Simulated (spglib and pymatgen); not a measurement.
This cell was written in a non-standard basis with a shifted origin.

```yaml
crystal:
  lattice:
    - [2.78363, 4.82140, 0.00000]
    - [-5.56727, 0.00000, 0.00000]
    - [5.56727, -3.21426, 5.34484]
  atoms:
    - { symbol: Ce, position: [0.20965, 0.40479, 0.41691] }
    - { symbol: Li, position: [0.49990, 0.98530, 0.35229] }
    - { symbol: Li, position: [0.60979, 0.92860, 0.04439] }
    - { symbol: Li, position: [0.91940, 0.82428, 0.48152] }
    - { symbol: Li, position: [0.80951, 0.88098, 0.78943] }
    - { symbol: Li, position: [0.47850, 0.27350, 0.78943] }
    - { symbol: Li, position: [0.33332, 0.25961, 0.04439] }
    - { symbol: Li, position: [0.94080, 0.53608, 0.04439] }
    - { symbol: Li, position: [0.08598, 0.54997, 0.78943] }
    - { symbol: O, position: [0.35049, 0.04620, 0.15941] }
    - { symbol: O, position: [0.05324, 0.38922, 0.15941] }
    - { symbol: O, position: [0.70908, 0.06063, 0.67441] }
    - { symbol: O, position: [0.36606, 0.42036, 0.67441] }
    - { symbol: O, position: [0.06881, 0.76338, 0.67441] }
    - { symbol: O, position: [0.71022, 0.74895, 0.15941] }
```

What is the symmetry of this crystal? Give space group, standard cell and sites.

Trigonal, point group -3, Pearson symbol hR15; the primitive cell holds 15 atoms. Sites, in one of the equivalent choices of origin:

Space group R-3, hexagonal axes (No. 148); a = 5.5673 Å, b = 5.5673 Å, c = 16.0345 Å, α = 90.00°, β = 90.00°, γ = 120.00°

```csv
atom,site,symmetry,x,y,z
Li,6c,3.,0.0000,0.0000,0.3549
Li,18f,1,0.3720,0.0205,0.1242
Ce,3a,-3.,0.0000,0.0000,0.0000
O,18f,1,0.3542,0.0056,0.2475
```

The structure is the DFT-relaxed one (GGA, GGA+U or r2SCAN) of Materials Project entry mp-8611. Analysis: spglib and pymatgen, 0.01 Å.
